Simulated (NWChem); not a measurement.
Species: C3H3F3; SMILES F/C=C\C(F)F

```xyz
9

F      0.6805     2.1075     0.0000
C     -0.5661     1.6006     0.0000
C     -0.8043     0.2943     0.0000
C      0.2675    -0.7425     0.0000
F      0.1317    -1.5487     1.1008
F      0.1317    -1.5487    -1.1008
H     -1.3245     2.3772     0.0000
H     -1.8308    -0.0573     0.0000
H      1.2778    -0.3257     0.0000
```
Atoms are numbered in this order, from 1.

Program: NWChem. Medium grid unless said otherwise, to which SCAN and Minnesota functionals are sensitive. The geometry was optimised at B3LYP/6-31G* (spherical d). Hybrids' shares of exact exchange are those that their runs print; pure functionals count as 0. The functionals differ in more than this share.

```csv
row,share of exact exchange,orbital gap (eV)
PBE/def2-SVP,0.00,5.47
r2SCAN/def2-SVP,0.00,5.96
B3LYP/def2-SVP,0.20,7.36
PBE0/def2-SVP,0.25,7.86
M06-2X/def2-SVP,0.54,withheld
```

Problem. Fit a straight line of the last column on the one before it, predict the withheld value, and compare with the run.

Solution. 
1. Means of the 4 shown rows: x = 0.113, y = 6.662. Slope Σ(x − x̄)(y − ȳ)/Σ(x − x̄)² = 0.4389/0.05188 = 8.460; intercept 5.711.
2. The shown rows scatter about the line by 0.175 (root mean square); the largest residual is +0.25, at r2SCAN/def2-SVP.
3. At x = 0.54 (M06-2X/def2-SVP; beyond the shown range) the line gives 10.28.
4. The run gives 10.18, -0.10 from the line, 0.6 times the scatter.
